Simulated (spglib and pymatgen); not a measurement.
Space group P6/mmm (No. 191); a = b = 5.089 Å, c = 2.932 Å, α = β = 90.00°, γ = 120.00°

```
atom  site  symmetry       x       y       z
----  ----  --------  ------  ------  ------
Sm      1a     6/mmm  0.0000  0.0000  0.0000
Co      3g       mmm  0.5000  0.5000  0.5000
B       2c      -6m2  0.3333  0.6667  0.0000
```

Task: Compute the powder pattern for Cu Kα radiation (λ = 1.54184 Å).

Result: Simulated powder pattern, Cu Kα, λ = 1.54184 Å (kinematic, ideal powder, no thermal factors, no anomalous dispersion; the 30 strongest lines at most, above 1 %, up to 2θ = 90°):

| 2θ (°) | d (Å) | I/Imax (%) | hkl |
|---|---|---|---|
| 20.15 | 4.407 | 31 | (1 0 -1 0) |
| 35.27 | 2.545 | 14 | (1 1 -2 0) |
| 36.82 | 2.441 | 100 | (1 0 -1 1) |
| 40.95 | 2.204 | 96 | (2 0 -2 0) |
| 47.30 | 1.922 | 60 | (1 1 -2 1) |
| 51.91 | 1.762 | 1.3 | (2 0 -2 1) |
| 55.13 | 1.666 | 5.1 | (2 1 -3 0) |
| 63.30 | 1.469 | 2.6 | (3 0 -3 0) |
| 63.46 | 1.466 | 9.3 | (0002) |
| 64.32 | 1.448 | 38 | (2 1 -3 1) |
| 67.32 | 1.391 | 2.9 | (1 0 -1 2) |
| 71.88 | 1.313 | 16 | (3 0 -3 1) |
| 74.59 | 1.272 | 17 | (2 2 -4 0) |
| 74.74 | 1.270 | 3.3 | (1 1 -2 2) |
| 78.20 | 1.222 | 2.0 | (3 1 -4 0) |
| 78.34 | 1.221 | 26 | (2 0 -2 2) |
| 86.20 | 1.128 | 17 | (3 1 -4 1) |
| 88.80 | 1.102 | 9.6 | (4 0 -4 0) |
| 88.94 | 1.100 | 3.1 | (2 1 -3 2) |

Coordinates from mp-5410 of the Materials Project (computed, not measured). Analysis: spglib and pymatgen, 0.01 Å.
